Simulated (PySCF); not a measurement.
Gas-phase reaction: HBNH ⇌ BH + H + N

Energies from PySCF, thermal terms from the rigid-rotor harmonic-oscillator model, ideal gas at 1 bar. † marks an energy on the PBE0/def2-TZVP geometry and frequencies; other levels use their own. 6-31G* has spherical d functions here. Open shells (unrestricted): H (multiplicity 2), N (multiplicity 4); the rest are closed-shell singlets. B3LYP is the form with VWN-RPA correlation. HBNH: computed as isolated molecules; such fragments, hydroxides, amides, oligomers or adducts are transient or little studied in the gas. The harmonic model lacks anharmonicity and excited electronic states, which grow with temperature; levels with a mode under 35 cm⁻¹ are left out.

ΔH° and ΔS° at 298 K: B3LYP/6-31G* 1085 kJ, 230 J/K; B3LYP/def2-TZVP† 1106 kJ, 230 J/K; HF/6-31G* 715 kJ, 233 J/K; HF/def2-TZVP† 735 kJ, 230 J/K.

Task: With the heat capacities included, give log10 K (1 bar) at 600, 800, 1000, 1600, 2500 K from B3LYP/6-31G*, B3LYP/def2-TZVP†, HF/6-31G*, HF/def2-TZVP†.

Result: 
```
T (K)  B3LYP/6-31G*  B3LYP/def2-TZVP†  HF/6-31G*  HF/def2-TZVP†
-----  ------------  ----------------  ---------  -------------
600           -82.2             -84.0      -49.8          -51.7
800           -58.5             -59.8      -34.1          -35.6
1000          -44.2             -45.3      -24.7          -25.9
1600          -22.8             -23.5      -10.5          -11.3
2500           -9.9             -10.3       -1.9           -2.6
```
